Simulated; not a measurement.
All values below come from PBE (plane waves, PAW).

Input of a path-integral MD segment:

Input for a build of the program from before 0.2:
```yaml
crystal:
  lattice:
    - [9.76, 0.0, 0.0]
    - [0.0, 9.76, 0.0]
    - [0.0, 0.0, 9.76]
  atoms:
    - { symbol: Na, position_ang: [0.22682691, 1.11877853, 0.54132916] }
    - { symbol: H, position_ang: [2.37707406, 0.51504675, 0.82417505] }
    - { symbol: Na, position_ang: [-0.10754957, 3.3334027, 3.36053239] }
    - { symbol: H, position_ang: [2.47510787, 3.25506312, 3.18412168] }
    - { symbol: Na, position_ang: [2.18321666, 0.9736124, 3.28818185] }
    - { symbol: H, position_ang: [0.11716328, 0.72534123, 3.27217229] }
    - { symbol: Na, position_ang: [2.458364, 3.14748082, 0.87579047] }
    - { symbol: H, position_ang: [0.05394737, 3.39613152, 0.6808497] }
    - { symbol: Na, position_ang: [-0.16594848, 0.73471777, 5.732598] }
    - { symbol: H, position_ang: [1.90086795, 0.84333067, 5.62815353] }
    - { symbol: Na, position_ang: [-0.04402562, 3.33001022, 7.97490187] }
    - { symbol: H, position_ang: [2.32758836, 3.16342415, 7.9530073] }
    - { symbol: Na, position_ang: [2.44212212, 0.63815098, 7.84388026] }
    - { symbol: H, position_ang: [-0.10657764, 0.81241111, 8.31996912] }
    - { symbol: Na, position_ang: [1.99080496, 3.4881136, 5.80593394] }
    - { symbol: H, position_ang: [-0.18033223, 3.19686677, 5.50866977] }
    - { symbol: Na, position_ang: [0.11136927, 5.70929409, 0.57078799] }
    - { symbol: H, position_ang: [2.77335455, 5.57622243, 0.45749907] }
    - { symbol: Na, position_ang: [0.23915788, 8.28005302, 2.62417679] }
    - { symbol: H, position_ang: [2.40572366, 8.0355144, 3.3179044] }
    - { symbol: Na, position_ang: [2.12455952, 5.64092099, 3.17296854] }
    - { symbol: H, position_ang: [0.02016304, 5.73861946, 3.08749137] }
    - { symbol: Na, position_ang: [2.51199455, 7.83179213, 0.49629375] }
    - { symbol: H, position_ang: [0.17763939, 8.05321445, 0.64179724] }
    - { symbol: Na, position_ang: [-0.1817154, 5.79436576, 5.4464694] }
    - { symbol: H, position_ang: [2.51444669, 5.61891132, 5.6678596] }
    - { symbol: Na, position_ang: [-0.02453467, 8.24884015, 8.0900529] }
    - { symbol: H, position_ang: [2.48110487, 8.30934584, 8.18754773] }
    - { symbol: Na, position_ang: [2.46863317, 5.56823873, 8.12742194] }
    - { symbol: H, position_ang: [-0.13902518, 5.80714437, 7.96176921] }
    - { symbol: Na, position_ang: [2.2592738, 8.20757915, 5.68306919] }
    - { symbol: H, position_ang: [-0.26664179, 7.97117494, 5.5785764] }
    - { symbol: Na, position_ang: [4.82348158, 0.65412579, 0.67148314] }
    - { symbol: H, position_ang: [7.13994347, 0.89854448, 0.75700238] }
    - { symbol: Na, position_ang: [4.74993358, 2.62610243, 3.2710628] }
    - { symbol: H, position_ang: [7.46600667, 3.15420488, 3.02417312] }
    - { symbol: Na, position_ang: [7.49883543, 0.57632093, 3.12539807] }
    - { symbol: H, position_ang: [4.59639955, 0.75118845, 2.97448559] }
    - { symbol: Na, position_ang: [7.0551023, 3.2954126, 0.82987714] }
    - { symbol: H, position_ang: [4.85524175, 2.85516005, 0.59291498] }
    - { symbol: Na, position_ang: [4.98888405, 0.97741645, 5.62201982] }
    - { symbol: H, position_ang: [7.2804086, 0.69927079, 5.59095406] }
    - { symbol: Na, position_ang: [4.81228492, 3.27916088, 7.99522117] }
    - { symbol: H, position_ang: [7.29136477, 3.18448173, 7.82152857] }
    - { symbol: Na, position_ang: [6.90478668, 0.76794215, 8.38662045] }
    - { symbol: H, position_ang: [4.71820988, 0.6908208, 7.92496303] }
    - { symbol: Na, position_ang: [7.32491398, 3.21514879, 5.56950195] }
    - { symbol: H, position_ang: [5.01476341, 3.48367061, 5.36941553] }
    - { symbol: Na, position_ang: [4.66434723, 5.81962972, 0.85184038] }
    - { symbol: H, position_ang: [6.94147748, 5.74142638, 0.86183662] }
    - { symbol: Na, position_ang: [4.86450749, 8.09425939, 3.31231391] }
    - { symbol: H, position_ang: [7.7092023, 7.89879303, 3.08959013] }
    - { symbol: Na, position_ang: [7.26233924, 5.65773795, 3.31551508] }
    - { symbol: H, position_ang: [4.6176778, 5.77791573, 3.32287825] }
    - { symbol: Na, position_ang: [7.03434659, 8.08155497, 0.56882357] }
    - { symbol: H, position_ang: [4.86511962, 8.13446058, 0.50578836] }
    - { symbol: Na, position_ang: [4.9176615, 5.90754889, 5.52687367] }
    - { symbol: H, position_ang: [7.17019235, 5.73417328, 5.3706014] }
    - { symbol: Na, position_ang: [4.6722083, 7.95452976, 7.97251481] }
    - { symbol: H, position_ang: [7.10866185, 7.99375764, 8.12234128] }
    - { symbol: Na, position_ang: [7.39043237, 5.7460959, 8.2756044] }
    - { symbol: H, position_ang: [4.91468005, 5.53551298, 7.81866611] }
    - { symbol: Na, position_ang: [7.20355051, 8.00438989, 5.4780712] }
    - { symbol: H, position_ang: [4.8044024, 8.39285473, 5.72034154] }
kpoints:
  mp_grid: { grid: [1, 1, 1] }
basis:
  ecutwfc: 420
  ecutrho_ratio: 4
  xc_grid: 2
hamiltonian:
  xc: pbe
  pseudopotentials: { kind: paw }
scf:
  occupations: { method: fermi_dirac, width: 0.0388 }
  n_bands: 173
  lower_state_search: "off"
md:
  timestep: 1.0
  n_steps: 294
  ensemble: nvt_langevin
  temperature: 450.0
  friction: 0.0285
  initial_velocities: maxwell_boltzmann
  seed: 833907
  beads: auto
  quantum_up_to: 950.0
output:
  stress: true
```

Lines of its output, one a step:

```
6 beads hold the quantum spread of springs up to 950 cm⁻¹ to 0.23 % (root mean square; 0.7 % at the most)
md step     0: t =     0.00 fs  T =   443.0 K  F+E_penalty+E_count = -48081.54554658 eV  E_kin = 3.664521 eV  of the centre of 6 beads  E_kin of the nuclei = 3.722688 eV  beads 0.0000 Å about it  conserved = -48058.09352229 eV  P_inst = 1.0616 GPa  (7 SCF iter…
md step     1: t =     1.00 fs  T =   425.4 K  F+E_penalty+E_count = -48081.46128513 eV  E_kin = 3.519281 eV  of the centre of 6 beads  E_kin of the nuclei = 3.747730 eV  beads 0.0201 Å about it  conserved = -48058.09193740 eV  P_inst = 1.0803 GPa  (42 SCF ite…
md step     2: t =     2.00 fs  T =   409.1 K  F+E_penalty+E_count = -48081.33930362 eV  E_kin = 3.384685 eV  of the centre of 6 beads  E_kin of the nuclei = 3.809379 eV  beads 0.0375 Å about it  conserved = -48058.09058298 eV  P_inst = 1.1128 GPa  (42 SCF ite…
md step     3: t =     3.00 fs  T =   416.6 K  F+E_penalty+E_count = -48081.21059722 eV  E_kin = 3.446433 eV  of the centre of 6 beads  E_kin of the nuclei = 3.888955 eV  beads 0.0522 Å about it  conserved = -48058.09051074 eV  P_inst = 1.1500 GPa  (42 SCF ite…
md step     4: t =     4.00 fs  T =   413.0 K  F+E_penalty+E_count = -48081.08814403 eV  E_kin = 3.416204 eV  of the centre of 6 beads  E_kin of the nuclei = 3.979417 eV  beads 0.0650 Å about it  conserved = -48058.09149012 eV  P_inst = 1.1884 GPa  (42 SCF ite…
md step     5: t =     5.00 fs  T =   403.8 K  F+E_penalty+E_count = -48080.96026115 eV  E_kin = 3.340312 eV  of the centre of 6 beads  E_kin of the nuclei = 4.078789 eV  beads 0.0766 Å about it  conserved = -48058.09078968 eV  P_inst = 1.2276 GPa  (42 SCF ite…
md step     6: t =     6.00 fs  T =   408.0 K  F+E_penalty+E_count = -48080.84114753 eV  E_kin = 3.375267 eV  of the centre of 6 beads  E_kin of the nuclei = 4.177569 eV  beads 0.0868 Å about it  conserved = -48058.09097924 eV  P_inst = 1.2650 GPa  (42 SCF ite…
md step     7: t =     7.00 fs  T =   430.0 K  F+E_penalty+E_count = -48080.75874351 eV  E_kin = 3.557356 eV  of the centre of 6 beads  E_kin of the nuclei = 4.265109 eV  beads 0.0950 Å about it  conserved = -48058.09041227 eV  P_inst = 1.2928 GPa  (42 SCF ite…
md step     8: t =     8.00 fs  T =   428.9 K  F+E_penalty+E_count = -48080.72445860 eV  E_kin = 3.548147 eV  of the centre of 6 beads  E_kin of the nuclei = 4.329794 eV  beads 0.1006 Å about it  conserved = -48058.09055672 eV  P_inst = 1.3058 GPa  (42 SCF ite…
md step     9: t =     9.00 fs  T =   446.8 K  F+E_penalty+E_count = -48080.72022778 eV  E_kin = 3.696000 eV  of the centre of 6 beads  E_kin of the nuclei = 4.387186 eV  beads 0.1050 Å about it  conserved = -48058.09219188 eV  P_inst = 1.3126 GPa  (42 SCF ite…
md step    10: t =    10.00 fs  T =   466.3 K  F+E_penalty+E_count = -48080.72763081 eV  E_kin = 3.857373 eV  of the centre of 6 beads  E_kin of the nuclei = 4.441608 eV  beads 0.1090 Å about it  conserved = -48058.09252864 eV  P_inst = 1.3160 GPa  (42 SCF ite…
md step    11: t =    11.00 fs  T =   511.0 K  F+E_penalty+E_count = -48080.74680550 eV  E_kin = 4.226991 eV  of the centre of 6 beads  E_kin of the nuclei = 4.476010 eV  beads 0.1113 Å about it  conserved = -48058.09430198 eV  P_inst = 1.3154 GPa  (42 SCF ite…
md step    12: t =    12.00 fs  T =   558.8 K  F+E_penalty+E_count = -48080.76168656 eV  E_kin = 4.622816 eV  of the centre of 6 beads  E_kin of the nuclei = 4.495042 eV  beads 0.1124 Å about it  conserved = -48058.09537607 eV  P_inst = 1.3173 GPa  (42 SCF ite…
md step    13: t =    13.00 fs  T =   568.1 K  F+E_penalty+E_count = -48080.75756924 eV  E_kin = 4.699325 eV  of the centre of 6 beads  E_kin of the nuclei = 4.507726 eV  beads 0.1131 Å about it  conserved = -48058.09554444 eV  P_inst = 1.3282 GPa  (42 SCF ite…
md step    14: t =    14.00 fs  T =   556.7 K  F+E_penalty+E_count = -48080.75549416 eV  E_kin = 4.605729 eV  of the centre of 6 beads  E_kin of the nuclei = 4.512328 eV  beads 0.1134 Å about it  conserved = -48058.09544829 eV  P_inst = 1.3410 GPa  (42 SCF ite…
md step    15: t =    15.00 fs  T =   535.9 K  F+E_penalty+E_count = -48080.75081071 eV  E_kin = 4.433618 eV  of the centre of 6 beads  E_kin of the nuclei = 4.517739 eV  beads 0.1141 Å about it  conserved = -48058.09511950 eV  P_inst = 1.3538 GPa  (42 SCF ite…
md step    16: t =    16.00 fs  T =   527.3 K  F+E_penalty+E_count = -48080.73162628 eV  E_kin = 4.361886 eV  of the centre of 6 beads  E_kin of the nuclei = 4.526609 eV  beads 0.1150 Å about it  conserved = -48058.09439488 eV  P_inst = 1.3677 GPa  (42 SCF ite…
md step    17: t =    17.00 fs  T =   532.9 K  F+E_penalty+E_count = -48080.72384334 eV  E_kin = 4.408622 eV  of the centre of 6 beads  E_kin of the nuclei = 4.516932 eV  beads 0.1147 Å about it  conserved = -48058.09535027 eV  P_inst = 1.3728 GPa  (42 SCF ite…
md step    18: t =    18.00 fs  T =   519.7 K  F+E_penalty+E_count = -48080.70492378 eV  E_kin = 4.298900 eV  of the centre of 6 beads  E_kin of the nuclei = 4.504577 eV  beads 0.1139 Å about it  conserved = -48058.09501089 eV  P_inst = 1.3808 GPa  (42 SCF ite…
md step    19: t =    19.00 fs  T =   498.9 K  F+E_penalty+E_count = -48080.66861220 eV  E_kin = 4.127555 eV  of the centre of 6 beads  E_kin of the nuclei = 4.507322 eV  beads 0.1137 Å about it  conserved = -48058.09368765 eV  P_inst = 1.3975 GPa  (42 SCF ite…
md step    20: t =    20.00 fs  T =   513.5 K  F+E_penalty+E_count = -48080.63995550 eV  E_kin = 4.247925 eV  of the centre of 6 beads  E_kin of the nuclei = 4.506897 eV  beads 0.1132 Å about it  conserved = -48058.09285249 eV  P_inst = 1.4125 GPa  (42 SCF ite…
md step    21: t =    21.00 fs  T =   507.1 K  F+E_penalty+E_count = -48080.63689204 eV  E_kin = 4.194808 eV  of the centre of 6 beads  E_kin of the nuclei = 4.489435 eV  beads 0.1120 Å about it  conserved = -48058.09261806 eV  P_inst = 1.4187 GPa  (42 SCF ite…
md step    22: t =    22.00 fs  T =   508.5 K  F+E_penalty+E_count = -48080.66049837 eV  E_kin = 4.206928 eV  of the centre of 6 beads  E_kin of the nuclei = 4.475133 eV  beads 0.1113 Å about it  conserved = -48058.09343614 eV  P_inst = 1.4180 GPa  (42 SCF ite…
md step    23: t =    23.00 fs  T =   498.3 K  F+E_penalty+E_count = -48080.69870779 eV  E_kin = 4.122072 eV  of the centre of 6 beads  E_kin of the nuclei = 4.469739 eV  beads 0.1112 Å about it  conserved = -48058.09243402 eV  P_inst = 1.4142 GPa  (42 SCF ite…
md step    24: t =    24.00 fs  T =   502.3 K  F+E_penalty+E_count = -48080.74654034 eV  E_kin = 4.155394 eV  of the centre of 6 beads  E_kin of the nuclei = 4.461483 eV  beads 0.1112 Å about it  conserved = -48058.09273821 eV  P_inst = 1.4080 GPa  (42 SCF ite…
md step    25: t =    25.00 fs  T =   500.5 K  F+E_penalty+E_count = -48080.80127852 eV  E_kin = 4.140660 eV  of the centre of 6 beads  E_kin of the nuclei = 4.446748 eV  beads 0.1106 Å about it  conserved = -48058.09396305 eV  P_inst = 1.3989 GPa  (42 SCF ite…
md step    26: t =    26.00 fs  T =   498.4 K  F+E_penalty+E_count = -48080.83897517 eV  E_kin = 4.123402 eV  of the centre of 6 beads  E_kin of the nuclei = 4.441343 eV  beads 0.1105 Å about it  conserved = -48058.09367476 eV  P_inst = 1.3917 GPa  (42 SCF ite…
md step    27: t =    27.00 fs  T =   486.7 K  F+E_penalty+E_count = -48080.85536265 eV  E_kin = 4.026398 eV  of the centre of 6 beads  E_kin of the nuclei = 4.446976 eV  beads 0.1109 Å about it  conserved = -48058.09281705 eV  P_inst = 1.3859 GPa  (42 SCF ite…
md step    28: t =    28.00 fs  T =   476.7 K  F+E_penalty+E_count = -48080.87309294 eV  E_kin = 3.943357 eV  of the centre of 6 beads  E_kin of the nuclei = 4.455826 eV  beads 0.1112 Å about it  conserved = -48058.09276639 eV  P_inst = 1.3748 GPa  (42 SCF ite…
md step    29: t =    29.00 fs  T =   500.4 K  F+E_penalty+E_count = -48080.90399067 eV  E_kin = 4.139288 eV  of the centre of 6 beads  E_kin of the nuclei = 4.463347 eV  beads 0.1114 Å about it  conserved = -48058.09341762 eV  P_inst = 1.3570 GPa  (42 SCF ite…
md step    30: t =    30.00 fs  T =   512.4 K  F+E_penalty+E_count = -48080.93862586 eV  E_kin = 4.238691 eV  of the centre of 6 beads  E_kin of the nuclei = 4.458859 eV  beads 0.1109 Å about it  conserved = -48058.09354625 eV  P_inst = 1.3363 GPa  (42 SCF ite…
md step    31: t =    31.00 fs  T =   488.2 K  F+E_penalty+E_count = -48080.94913869 eV  E_kin = 4.038623 eV  of the centre of 6 beads  E_kin of the nuclei = 4.455684 eV  beads 0.1103 Å about it  conserved = -48058.09287423 eV  P_inst = 1.3221 GPa  (42 SCF ite…
md step    32: t =    32.00 fs  T =   516.7 K  F+E_penalty+E_count = -48080.96036585 eV  E_kin = 4.274455 eV  of the centre of 6 beads  E_kin of the nuclei = 4.453270 eV  beads 0.1095 Å about it  conserved = -48058.09369288 eV  P_inst = 1.3057 GPa  (42 SCF ite…
md step    33: t =    33.00 fs  T =   495.5 K  F+E_penalty+E_count = -48080.99031526 eV  E_kin = 4.098742 eV  of the centre of 6 beads  E_kin of the nuclei = 4.445124 eV  beads 0.1084 Å about it  conserved = -48058.09307085 eV  P_inst = 1.2802 GPa  (42 SCF ite…
md step    34: t =
```
